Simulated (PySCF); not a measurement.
Gas-phase reaction: GeH4 + SiH4 + N2 ⇌ H3SiGeH3 + N2H2

Method: PySCF energies (xtb for GFN2) plus ideal-gas RRHO corrections (1 bar). † marks an energy on the PBE0/def2-TZVP geometry and frequencies; other levels use their own. MP2 freezes the core. 6-31G* has spherical d functions here. All species are closed-shell singlets. B3LYP is the form with VWN-RPA correlation. Ge: all electrons, no relativistic terms. MP2 isn't extrapolated to the basis-set limit; its ΔH°(298 K) is 240.9 kJ in def2-SVP and 220.2 kJ in def2-TZVPP. The harmonic model lacks anharmonicity and excited electronic states, which grow with temperature; levels with a mode under 35 cm⁻¹ are left out. Internal rotation in H3SiGeH3 is treated as a harmonic vibration of one conformer, which makes the entropy rough.

| level | ΔE electronic, kJ | ΔH°(298 K), kJ | ΔS°(298 K), J/K | ΔG°(1000 K), kJ |
|---|---|---|---|---|
| B3LYP/6-31G* | 170 | 192 | -103 | 293 |
| B3LYP/def2-TZVP† | 178 | 200 | -103 | 301 |
| GFN2-xTB | 31 | 48 | -92 | 138 |
| HF/6-31G* | 230 | 255 | -105 | 359 |
| HF/def2-TZVP† | 239 | 261 | -103 | 362 |
| M06-2X/def2-TZVP† | 179 | 200 | -103 | 302 |
| MP2/def2-SVP† | 219 | 241 | -103 | 342 |
| PBE/def2-SVP | 141 | 161 | -102 | 262 |
| LDA/def2-TZVP† | 99 | 121 | -103 | 222 |
ΔH° is lowest at GFN2-xTB and highest at HF/def2-TZVP†. No reference value is set beside these.
